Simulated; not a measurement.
# Cs on Ni(111): change of the work function

How does one ordered layer of Cs (fcc site) change the work function of Ni(111), and what dipole does each adsorbate carry?

Program: an electronic-structure code. Level of theory: plane-wave DFT, PBE, built-in PAW. Results are calculated unless marked as measured.

### Step 1. The starting structure

The cell holds 4 atoms: 4 Ni. Cell: a = 2.489 Å, b = 2.489 Å, c = 24.097 Å, α = 90.0°, β = 90.0°, γ = 60.0°. Vacuum lies along c.

### Step 2. The clean slab

The bare slab comes first, as the zero from which every change is counted. The two lowest layers are held at bulk places and the upper ones relax. The dipole correction removes the false field that a one-sided slab makes across the periodic vacuum, so each face gets a flat vacuum level of its own.

input.yaml

```yaml
crystal:
  lattice:
    - [2.4890158698, 0.0, 0.0]
    - [1.2445079349, 2.1555509736, 0.0]
    - [0.0, 0.0, 24.0968188426]
  atoms:
    - { symbol: Ni, position: [0.0, 0.0, 0.3734932839], spin: 0.7 }
    - { symbol: Ni, position: [0.3333333333, 0.3333333333, 0.4578310946], spin: 0.7 }
    - { symbol: Ni, position: [0.6666666667, 0.6666666667, 0.5421689054], spin: 0.7 }
    - { symbol: Ni, position: [0.0, 0.0, 0.6265067161], spin: 0.7 }
magnetization:
  spin_polarized: true
kpoints:
  mp_grid: { grid: [14, 14, 1] }
hamiltonian:
  xc: pbe
scf:
  occupations: { method: fermi_dirac, width: 0.1 }
  convergence: { dr2_threshold: 1.0e-08 }
efield:
  axis: 3
  dipole_correction: true
  ramp_position: 0.97
  ramp_width: 0.06
relax:
  f_tol: 0.02
  max_steps: 60
  constraints: [{ sites: [0, 1] }]
output:
  write_potential: true
  write_density: true
  volumetric_format: npy
```

The run is started by

```sh
$ dft run input.yaml --threads 4 --pin off --max-ram 12288MiB --backend cpu --events-out ev --progress --plain --runs-dir out
```

Numbers of over 12 decimals in the logs are rounded to 6 here.

Log:

```text
Engine: dft, aarch64-unknown-linux-gnu
Pseudopotentials: kind: paw
Pseudopotential: Ni, paw, valence charge 18, recommended cutoff 420 eV (normal), Ni.paw
Functional definition: PBE
  parameter kappa = 0.804
  parameter beta = 0.066725
  exchange = pbe_x(kappa = kappa, mu = beta*pi^2/3)
  correlation = pbe_c(beta = beta)
Crystal: 4 atoms, lattice volume = 129.284 Å³
Basis set: ecut = 420 eV, 2439 PW (Γ), exchange–correlation on 36×36×324 points (8 copies of the dense FFT grid, shifted against one another)
Bands: 45, of which v1, the nominal top of the filled ones, is band 36 counted from 1 (35 counted from 0)
Symmetry: 6 space group operations
k-points: 24 of 196 (time reversal used)
Non-local potential: Ni, projectors of the file, l = 0: 3, l = 1: 2, l = 2: 3, l = 3: 1
PAW form: soft (Blöchl's): semilocal exchange-correlation on the pseudo side does not see the compensation charge
PAW one-centre angular grid: Ni, 590 points (default); XC on 64 Gauss nodes
Initial density: superposition of atomic densities (neutral atoms: chi_scale 0, normalization atom)
Starting moments: Σ|m| = 2.8 μB on 4 of 4 sites
Initial wavefunctions: pseudopotential atomic-orbital guess
Functional: x = pbe(κ = 0.804, μ = 0.219515), c = pbe(β = 0.066725)
SCF iter   1: F=—  HF=-23353.951467 eV  |F-HF|=—  |Δ(HF+E_count)|=         —  Δρ=2.85e-2 (↑1.10e-2 ↓2.85e-2)  dr2=2.68e0  dr2_m=2.61e-1  M=2.977 μB ∫|m|=3.128 μB  β_m=1.00  ethr=3.10e-3  p=0.000 e·Å  D=3.58e-13 V/Å  ΔV_dip=-0.00 eV  dr2_dipole=2.68e-7  V_vac-E_F(+/−)=7.25/7.25 eV  ⟨swp⟩=11.4  Hψ=11064  notcnv=0  defer=16
Mixer restart at iter 1: flushing history
efield: sawtooth ramp at fractional position 0.9700 (set: `efield.ramp_position`, or a place that a band, a saddle search or an elastic batch's reference lends), width 0.0600; the density the first Hamiltonian is built on has a dipole p = 0.000 e·Å; the dipole correction subtracts the counter field D = 3.58e-13 V/Å, which shifts the + side's vacuum level by -0.00 eV against the − side's; the planar-averaged density in the ramp window peaks in size at 7.6e-6 e/Å³
preconditioner: auto → LDOS  [metal: Δε(μ)=0.028 eV  Ē_g=7.188 eV  σ=0.100 eV  W_gap=0.07  n_scr=18 (ndim 8)  ℏωp=20.7 eV  f_vac=0.604  D(μ)=7.98/eV (n_scr^D=102)]
spin=Collinear: LDOS preconditioning applied to the charge; magnetization (m = ρ↑ − ρ↓) channel mixes plain (no charge-response kernel on spin).
SCF iter   2: F=—  HF=-23354.536902 eV  |F-HF|=—  |Δ(HF+E_count)|=   5.85e-1  Δρ=1.19e-2 (↑1.19e-2 ↓9.64e-3)  dr2=4.67e-1  dr2_m=4.72e-3  M=2.910 μB ∫|m|=3.210 μB  β_m=0.32  ethr=3.10e-3  p=0.000 e·Å  D=1.06e-5 V/Å  ΔV_dip=-0.00 eV  dr2_dipole=4.92e-8  V_vac-E_F(+/−)=6.42/6.42 eV  ⟨swp⟩=2.6  Hψ=3776  notcnv=0  defer=43
density mixer auto → msr1: a metal under ldos (density of states about μ 3.83 of a free-electron gas's, 18 screened modes)
SCF iter   3: F=—  HF=-23355.892028 eV  |F-HF|=—  |Δ(HF+E_count)|=    1.36e0  Δρ=6.15e-3 (↑6.15e-3 ↓5.14e-3)  dr2=1.19e-1  dr2_m=4.38e-3  M=2.898 μB ∫|m|=3.229 μB  β_m=0.52  ethr=6.49e-4  p=-0.000 e·Å  D=-4.49e-7 V/Å  ΔV_dip=0.00 eV  dr2_dipole=6.74e-9  V_vac-E_F(+/−)=5.98/5.98 eV  ⟨swp⟩=3.0  Hψ=3603  notcnv=0  defer=44
SCF iter   4: F=—  HF=-23357.382694 eV  |F-HF|=—  |Δ(HF+E_count)|=         —  Δρ=6.67e-3 (↑4.31e-3 ↓6.67e-3)  dr2=1.00e-1  dr2_m=2.96e-3  M=2.797 μB ∫|m|=3.188 μB  β_m=0.52  ethr=1.66e-4  p=-0.000 e·Å  D=-2.92e-6 V/Å  ΔV_dip=0.00 eV  dr2_dipole=2.50e-10  V_vac-E_F(+/−)=5.42/5.42 eV  ⟨swp⟩=3.6  Hψ=4862  notcnv=0  defer=46
SCF iter   5: F=—  HF=-23357.643224 eV  |F-HF|=—  |Δ(HF+E_count)|=   2.61e-1  Δρ=4.67e-3 (↑1.51e-3 ↓4.67e-3)  dr2=3.11e-2  dr2_m=4.46e-3  M=2.719 μB ∫|m|=3.115 μB  β_m=0.76  ethr=1.39e-4  p=-0.000 e·Å  D=-3.64e-6 V/Å  ΔV_dip=0.00 eV  dr2_dipole=4.69e-10  V_vac-E_F(+/−)=5.24/5.24 eV  ⟨swp⟩=2.3  Hψ=3469  notcnv=0  defer=48
SCF iter   6: F=—  HF=-23357.697632 eV  |F-HF|=—  |Δ(HF+E_count)|=   5.44e-2  Δρ=2.76e-3 (↑1.29e-3 ↓2.76e-3)  dr2=1.18e-2  dr2_m=1.15e-3  M=2.657 μB ∫|m|=3.052 μB  β_m=0.84  ethr=4.33e-5  p=0.000 e·Å  D=2.88e-6 V/Å  ΔV_dip=-0.00 eV  dr2_dipole=8.36e-9  V_vac-E_F(+/−)=5.15/5.15 eV  ⟨swp⟩=2.2  Hψ=3541  notcnv=0  defer=49
SCF iter   7: F=—  HF=-23357.697929 eV  |F-HF|=—  |Δ(HF+E_count)|=   2.98e-4  Δρ=2.23e-3 (↑1.43e-3 ↓2.23e-3)  dr2=9.75e-3  dr2_m=3.94e-4  M=2.651 μB ∫|m|=3.047 μB  β_m=0.69  ethr=1.64e-5  p=-0.000 e·Å  D=-8.57e-6 V/Å  ΔV_dip=0.00 eV  dr2_dipole=2.23e-8  V_vac-E_F(+/−)=5.06/5.06 eV  ⟨swp⟩=2.5  Hψ=4469  notcnv=0  defer=56
SCF iter   8: F=—  HF=-23357.696839 eV  |F-HF|=—  |Δ(HF+E_count)|=   1.09e-3  Δρ=4.63e-4 (↑1.58e-4 ↓4.63e-4)  dr2=2.68e-4  dr2_m=3.35e-5  M=2.651 μB ∫|m|=3.048 μB  β_m=0.70  ethr=1.35e-5  p=0.000 e·Å  D=2.07e-6 V/Å  ΔV_dip=-0.00 eV  dr2_dipole=2.40e-10  V_vac-E_F(+/−)=5.09/5.09 eV  ⟨swp⟩=2.0  Hψ=3208  notcnv=0  defer=54
SCF iter   9: F=—  HF=-23357.696835 eV  |F-HF|=—  |Δ(HF+E_count)|=   4.00e-6  Δρ=8.51e-5 (↑8.51e-5 ↓7.74e-5)  dr2=2.16e-5  dr2_m=6.01e-6  M=2.652 μB ∫|m|=3.050 μB  β_m=0.64  ethr=3.72e-7  p=-0.000 e·Å  D=-4.05e-6 V/Å  ΔV_dip=0.00 eV  dr2_dipole=1.23e-9  V_vac-E_F(+/−)=5.09/5.09 eV  ⟨swp⟩=3.4  Hψ=4841  notcnv=0  defer=54
SCF iter  10: F=—  HF=-23357.696830 eV  |F-HF|=—  |Δ(HF+E_count)|=   4.86e-6  Δρ=4.34e-5 (↑4.34e-5 ↓3.18e-5)  dr2=3.73e-6  dr2_m=5.67e-7  M=2.651 μB ∫|m|=3.050 μB  β_m=0.79  ethr=3.00e-8  p=0.000 e·Å  D=2.81e-6 V/Å  ΔV_dip=-0.00 eV  dr2_dipole=4.56e-8  V_vac-E_F(+/−)=5.08/5.08 eV  ⟨swp⟩=2.0  Hψ=3088  notcnv=0  defer=54
SCF iter  11: F=—  HF=-23357.696831 eV  |F-HF|=—  |Δ(HF+E_count)|=   1.16e-6  Δρ=2.39e-5 (↑2.01e-5 ↓2.39e-5)  dr2=1.16e-6  dr2_m=1.65e-7  M=2.651 μB ∫|m|=3.051 μB  β_m=0.79  ethr=5.18e-9  p=-0.000 e·Å  D=-5.80e-6 V/Å  ΔV_dip=0.00 eV  dr2_dipole=3.00e-8  V_vac-E_F(+/−)=5.08/5.08 eV  ⟨swp⟩=2.2  Hψ=3013  notcnv=0  defer=54
SCF iter  12: F=—  HF=-23357.696832 eV  |F-HF|=—  |Δ(HF+E_count)|=   4.70e-7  Δρ=1.60e-5 (↑1.17e-5 ↓1.60e-5)  dr2=6.14e-7  dr2_m=6.59e-8  M=2.651 μB ∫|m|=3.051 μB  β_m=0.64  ethr=1.61e-9  p=0.000 e·Å  D=9.63e-6 V/Å  ΔV_dip=-0.00 eV  dr2_dipole=4.79e-8  V_vac-E_F(+/−)=5.08/5.08 eV  ⟨swp⟩=2.0  Hψ=3486  notcnv=0  defer=54
SCF iter  13: F=—  HF=-23357.696832 eV  |F-HF|=—  |Δ(HF+E_count)|=   1.15e-7  Δρ=6.86e-6 (↑4.57e-6 ↓6.86e-6)  dr2=7.69e-8  dr2_m=1.63e-8  M=2.651 μB ∫|m|=3.051 μB  β_m=0.64  ethr=8.53e-10  p=-0.000 e·Å  D=-3.20e-6 V/Å  ΔV_dip=0.00 eV  dr2_dipole=3.09e-10  V_vac-E_F(+/−)=5.08/5.08 eV  ⟨swp⟩=2.4  Hψ=3689  notcnv=0  defer=54
[...]
density mixer auto → msr1: a metal under ldos (density of states about μ 3.53 of a free-electron gas's, 18 screened modes)
SCF iter   3: F=—  HF=-23357.698720 eV  |F-HF|=—  |Δ(HF+E_count)|=   3.40e-6  Δρ=3.52e-4 (↑3.52e-4 ↓2.21e-4)  dr2=1.73e-4  dr2_m=3.61e-5  M=2.651 μB ∫|m|=3.049 μB  β_m=0.43  ethr=1.06e-6  p=0.001 e·Å  D=1.02e-3 V/Å  ΔV_dip=-0.02 eV  dr2_dipole=3.27e-5  V_vac-E_F(+/−)=5.05/5.08 eV  ⟨swp⟩=1.8  Hψ=2754  notcnv=0  defer=59
SCF iter   4: F=—  HF=-23357.698767 eV  |F-HF|=—  |Δ(HF+E_count)|=   4.68e-5  Δρ=1.69e-4 (↑1.69e-4 ↓1.46e-4)  dr2=3.30e-5  dr2_m=1.78e-5  M=2.650 μB ∫|m|=3.048 μB  β_m=0.46  ethr=2.41e-7  p=0.001 e·Å  D=7.87e-4 V/Å  ΔV_dip=-0.02 eV  dr2_dipole=2.00e-7  V_vac-E_F(+/−)=5.06/5.08 eV  ⟨swp⟩=1.5  Hψ=2432  notcnv=0  defer=59
SCF iter   5: F=—  HF=-23357.698781 eV  |F-HF|=—  |Δ(HF+E_count)|=   1.43e-5  Δρ=7.07e-5 (↑5.42e-5 ↓7.07e-5)  dr2=4.46e-6  dr2_m=4.09e-6  M=2.649 μB ∫|m|=3.047 μB  β_m=0.65  ethr=4.58e-8  p=0.000 e·Å  D=5.53e-4 V/Å  ΔV_dip=-0.01 eV  dr2_dipole=9.37e-7  V_vac-E_F(+/−)=5.07/5.08 eV  ⟨swp⟩=2.1  Hψ=3732  notcnv=0  defer=59
SCF iter   6: F=—  HF=-23357.698788 eV  |F-HF|=—  |Δ(HF+E_count)|=   6.35e-6  Δρ=4.67e-5 (↑4.47e-5 ↓4.67e-5)  dr2=6.49e-6  dr2_m=6.28e-7  M=2.648 μB ∫|m|=3.046 μB  β_m=0.58  ethr=6.20e-9  p=0.000 e·Å  D=4.05e-4 V/Å  ΔV_dip=-0.01 eV  dr2_dipole=1.03e-7  V_vac-E_F(+/−)=5.07/5.08 eV  ⟨swp⟩=3.0  Hψ=4471  notcnv=0  defer=59
SCF iter   7: F=—  HF=-23357.698787 eV  |F-HF|=—  |Δ(HF+E_count)|=   2.13e-7  Δρ=2.57e-5 (↑2.57e-5 ↓1.30e-5)  dr2=2.83e-6  dr2_m=2.07e-7  M=2.648 μB ∫|m|=3.046 μB  β_m=0.52  ethr=6.20e-9  p=0.000 e·Å  D=3.38e-4 V/Å  ΔV_dip=-0.01 eV  dr2_dipole=1.00e-6  V_vac-E_F(+/−)=5.07/5.08 eV  ⟨swp⟩=2.2  Hψ=3796  notcnv=0  defer=59
SCF iter   8: F=—  HF=-23357.698787 eV  |F-HF|=—  |Δ(HF+E_count)|=   2.08e-7  Δρ=1.12e-5 (↑8.71e-6 ↓1.12e-5)  dr2=8.43e-8  dr2_m=1.05e-7  M=2.648 μB ∫|m|=3.046 μB  β_m=0.76  ethr=3.93e-9  p=0.000 e·Å  D=3.54e-4 V/Å  ΔV_dip=-0.01 eV  dr2_dipole=2.00e-8  V_vac-E_F(+/−)=5.07/5.08 eV  ⟨swp⟩=2.5  Hψ=3032  notcnv=0  defer=59
SCF iter   9: F=—  HF=-23357.698787 eV  |F-HF|=—  |Δ(HF+E_count)|=   2.14e-7  Δρ=7.71e-6 (↑4.51e-6 ↓7.71e-6)  dr2=2.79e-7  dr2_m=1.08e-8  M=2.648 μB ∫|m|=3.046 μB  β_m=0.76  ethr=1.17e-10  p=0.000 e·Å  D=3.53e-4 V/Å  ΔV_dip=-0.01 eV  dr2_dipole=2.65e-8  V_vac-E_F(+/−)=5.07/5.08 eV  ⟨swp⟩=3.4  Hψ=4803  notcnv=0  defer=59
SCF iter  10: F=—  HF=-23357.698787 eV  |F-HF|=—  |Δ(HF+E_count)|=   2.90e-8  Δρ=3.26e-6 (↑1.81e-6 ↓3.26e-6)  dr2=2.13e-8  dr2_m=2.54e-9  M=2.648 μB ∫|m|=3.045 μB  β_m=0.67  ethr=1.17e-10  p=0.000 e·Å  D=3.52e-4 V/Å  ΔV_dip=-0.01 eV  dr2_dipole=8.48e-10  V_vac-E_F(+/−)=5.07/5.08 eV  ⟨swp⟩=2.3  Hψ=3664  notcnv=0  defer=59
SCF iter  11: F=—  HF=-23357.698787 eV  |F-HF|=—  |Δ(HF+E_count)|=   2.86e-9  Δρ=1.20e-6 (↑1.20e-6 ↓1.14e-6)  dr2=3.22e-9  dr2_m=5.02e-10  M=2.648 μB ∫|m|=3.045 μB  β_m=0.62  ethr=2.96e-11  p=0.000 e·Å  D=3.51e-4 V/Å  ΔV_dip=-0.01 eV  dr2_dipole=2.06e-10  V_vac-E_F(+/−)=5.07/5.08 eV  ⟨swp⟩=2.1  Hψ=3249  notcnv=0  defer=59
SCF iter  12: F=—  HF=-23357.698787 eV  |F-HF|=—  |Δ(HF+E_count)|=  5.89e-10  Δρ=6.71e-7 (↑6.71e-7 ↓3.36e-7)  dr2=9.99e-10  dr2_m=2.48e-10  M=2.648 μB ∫|m|=3.045 μB  β_m=0.72  ethr=4.47e-12  p=0.000 e·Å  D=3.52e-4 V/Å  ΔV_dip=-0.01 eV  dr2_dipole=8.88e-11  V_vac-E_F(+/−)=5.07/5.08 eV  ⟨swp⟩=2.0  Hψ=3086  notcnv=0  defer=59
SCF iter  13: F=—  HF=-23357.698787 eV  |F-HF|=—  |Δ(HF+E_count)|=  9.71e-10  Δρ=1.80e-6 (↑4.06e-7 ↓1.80e-6)  dr2=1.32e-8  dr2_m=1.04e-9  M=2.648 μB ∫|m|=3.045 μB  β_m=0.68  ethr=1.39e-12  p=0.000 e·Å  D=3.53e-4 V/Å  ΔV_dip=-0.01 eV  dr2_dipole=3.02e-9  V_vac-E_F(+/−)=5.07/5.08 eV  ⟨swp⟩=2.1  Hψ=3229  notcnv=0  defer=59
SCF iter  14: F=-23357.698787 eV  HF=-23357.698787 eV  |F-HF|=6.43e-9  |Δ(HF+E_count)|=  4.37e-11  Δρ=8.49e-7 (↑2.72e-7 ↓8.49e-7)  dr2=5.26e-9  dr2_m=1.17e-10  M=2.648 μB ∫|m|=3.045 μB  ethr=1.39e-12  p=0.000 e·Å  D=3.54e-4 V/Å  ΔV_dip=-0.01 eV  dr2_dipole=1.76e-9  V_vac-E_F(+/−)=5.07/5.08 eV  ⟨swp⟩=6.1  Hψ=12994  notcnv=0
SCF 3 converged in 14 iterations: F = -23357.698787 eV  dr2 = 5.26e-9
relax step   3: F+E_penalty+E_count = -23357.69878746 eV  Δ(F+E_penalty+E_count) = -6.585e-4 eV  max|allowed force component| = 2.327e-3 eV/Å  Δτ_max = 0.0186 Å  (14 SCF iters, accepted)
NSCF: frozen V_eff on 24 k-points
the band table was solved once a step of the walk had ended and its energy, with any forces and stress, was formed, with the checks that follow a solve (11863 applications of the Hamiltonian). They found nothing against the state; the energy, forces and stress were not computed again (output.eigenvalues in the input reference)
WARN: The output density's exchange-correlation potential varies sharply where the density is thin. Do not read a vacuum level from v_tot or v_xc, or from such a field of the output density. On a cell that repeats whose density bears no net charge and no dipole along the vacuum's axis use v_es (v_loc + v_h of the components); under efield.dipole_correction with no amplitude use v_es + v_field, which holds any externa [...]
SCF converged after 14 iterations
Magnetization: 2.6476 μB (37.3238 up, 34.6762 down)
Absolute magnetization: 3.0485 μB (∫|ρ↑−ρ↓|, with the PAW one-centre terms)
Spin contamination: 0.0394 ħ² per cell (⟨S²⟩ above its minimum at these occupations)
Per-site moments (μB) at R_I (Å): [(0.700344, 1.026719), (0.705553, 1.024513), (0.706676, 1.018005), (0.701899, 1.018005)]
Free energy (F): -23357.698787 eV
Harris-Foulkes:  -23357.698787 eV  (|F-HF|=6.43e-9)
Internal energy: -23357.465081 eV  (E = F + TS)
E sigma→0 (E₀):  -23357.581934 eV
Entropy (-TS):   -0.233707 eV (-58.427 meV/atom)
Fermi energy:    2.806513 eV
Dipole field:    D = 0.000424 V/Å  (p = 0.000303 e·Å, saw-weighted, corrected)
Work function:   Φ+ = 5.0736 eV   Φ− = 5.0838 eV
Levels:          The Fermi level and band energies are counted from a zero that moves with the ramp; work functions are not
--- Per-component energies (eV) ---
  E_band       = -2233.166172
  E_kinetic    = 1126.080838
  E_local      = -172522.507101  (includes V_loc(G=0)·N_el)
  E_nonlocal   = 2547.378436
  E_hartree    = 84578.645040
  E_xc         = -336.323427
  E_vxc        = -433.414994  (∫ρ·V_xc dr)
  E_paw        = -6522.791320  (= ΣΔE_a)
  E_vpaw       = -2107.992039  (= ΣTr[D̂ρ^β])
  E_aug_tail   = 0.002093  (compensation charges beyond the density's cutoff)
  E_efield     = 0.000000  (sawtooth field / dipole correction)
  E_vefield    = 0.000298  (∫n·V_field dr)
  E_ewald      = 67772.050359
  E_smearing   = -0.233707  (= −TS)
  E_closure    = 0.000000  (closes the sum)
  Σ components = -23357.698787   (vs F -23357.698787, Δ=0.00e0)
--- Forces (eV/Å), atoms counted from 1 ---
  atom   1  Ni    -0.00000000    -0.00000000     0.13755120
  atom   2  Ni    -0.00000000     0.00000000    -0.13840425
  atom   3  Ni     0.00000000    -0.00000000    -0.00149752
  atom   4  Ni     0.00000000     0.00000000     0.00232721
  max |Σ_I F_I| component: 2.34e-5 eV/Å
--- Band table (eV; the first three rows and the last of 48) ---
  k-point 0 ↑: bands = [... 32 lower, 1.5022, 1.6487, 1.6487, 2.0184, 2.0184, 2.1286, 2.1794, 2.1794, ... 5 higher]
  k-point 1 ↑: bands = [... 32 lower, 1.4557, 1.5677, 1.6626, 1.7385, 1.8502, 2.0166, 2.1824, 2.6865, ... 5 higher]
  k-point 2 ↑: bands = [... 32 lower, 1.2710, 1.3926, 1.5085, 1.6714, 2.0117, 2.0714, 2.1896, 3.3971, ... 5 higher]
  k-point 23 ↓: bands = [... 32 lower, 2.7302, 2.8465, 2.9036, 2.9447, 7.1748, 7.5194, 8.0700, 8.6853, ... 5 higher]
--- Relaxed structure (3 steps of the walk, 3 accepted, 0 SCFs on fresh bases) ---
  F+E_penalty+E_count = -23357.69878746 eV   max|allowed force component| = 2.327e-3 eV/Å
  atoms:
    - { symbol: Ni, position: [0.0, 0.0, 0.373493] }
    - { symbol: Ni, position: [0.333333, 0.333333, 0.4578310946] }
    - { symbol: Ni, position: [0.666667, 0.666667, 0.541897] }
    - { symbol: Ni, position: [0, 0, 0.625159] }
```

Wall time 36 s (4 threads of Arm Neoverse V1, shared host); peak memory 0.55 GiB; 2.3 min of CPU time.

The steps of the relaxation:

| step | energy less that of the first step (eV) | largest force component (eV/Å) |
| --- | --- | --- |
| 1 | 0.0000 | 0.1401 |
| 2 | -0.0013 | 0.0830 |
| 3 | -0.0020 | 0.0023 |

Forces are held to the 6 operations that the run works with; a distortion that breaks them can't arise in this run.

The atoms that moved most (Å):

| atom | dx | dy | dz | length |
| --- | --- | --- | --- | --- |
| Ni4 | 0.000 | 0.000 | -0.032 | 0.032 |
| Ni3 | 0.000 | 0.000 | -0.007 | 0.007 |

Final coordinates:

```cif
data_structure
_symmetry_space_group_name_H-M 'P 1'
_symmetry_Int_Tables_number 1
_cell_length_a 2.4890
_cell_length_b 2.4890
_cell_length_c 24.0968
_cell_angle_alpha 90.000
_cell_angle_beta 90.000
_cell_angle_gamma 60.000
_cell_volume 129.28
loop_
_atom_site_label
_atom_site_type_symbol
_atom_site_fract_x
_atom_site_fract_y
_atom_site_fract_z
_atom_site_occupancy
Ni1 Ni 0.00000 0.00000 0.37349 1
Ni2 Ni 0.33333 0.33333 0.45783 1
Ni3 Ni 0.66667 0.66667 0.54190 1
Ni4 Ni 0.00000 0.00000 0.62516 1
```

Numbers from this step:

* energy at zero smearing: -23357.5819 eV
* total moment: 2.648 μB
* site moments: 0.7003, 0.7056, 0.7067, 0.7019 μB
* work function, upper face: 5.074 eV
* dipole along the normal: 3.03e-4 e·Å

Running mean over 2.032 Å of the planar mean; the ramp of the sawtooth is left out. Table of electron's electrostatic potential energy less the Fermi level by z:

| z (Å) | electron's electrostatic potential energy less the Fermi level (eV) |
| --- | --- |
| 3.0 | 5.08 |
| 3.5 | 5.08 |
| 4.0 | 5.08 |
| 4.5 | 5.08 |
| 5.0 | 5.08 |
| 5.5 | 5.07 |
| 6.0 | 5.03 |
| 6.5 | 4.90 |
| 7.0 | 4.40 |
| 7.5 | 2.24 |
| 8.0 | -3.19 |
| 8.5 | -8.38 |
| 9.0 | -10.0 |
| 9.5 | -10.3 |
| 10.0 | -10.3 |
| 10.5 | -10.4 |
| 11.0 | -10.4 |
| 11.5 | -10.4 |
| 12.0 | -10.5 |
| 12.5 | -10.5 |
| 13.0 | -10.4 |
| 13.5 | -10.5 |
| 14.0 | -10.6 |
| 14.5 | -10.5 |
| 15.0 | -10.2 |
| 15.5 | -8.80 |
| 16.0 | -3.99 |
| 16.5 | 1.73 |
| 17.0 | 4.26 |
| 17.5 | 4.85 |
| 18.0 | 5.02 |
| 18.5 | 5.06 |
| 19.0 | 5.07 |
| 19.5 | 5.07 |
| 20.0 | 5.07 |
| 20.5 | 5.07 |
| 21.0 | 5.07 |

Site moment by atom:

| atom | site moment (μB) |
| --- | --- |
| Ni1 | 0.700 |
| Ni2 | 0.706 |
| Ni3 | 0.707 |
| Ni4 | 0.702 |

The relaxation took 3 steps and lowered the energy by 0.0020 eV; the largest force on the free atoms ends at 0.0023 eV/Å.

The work function of the upper face is 5.07 eV.

(Continued in part 2 of 5.)

[Logs are printed without paths, hosts, clocks, repeated set-up lines and the standing remarks that a program may print on its own settings, such as how far it seeks lower states.]

[Hosts, paths, dates, database ids (printed as entryN), source tags and the programs' standing remarks are cut or masked in the printed files.]

[Maps of the electrostatic potential energy from the program leave out the sawtooth potential of an applied field or a dipole correction, so their vacuum need not be flat; planar profiles and work functions include it.]
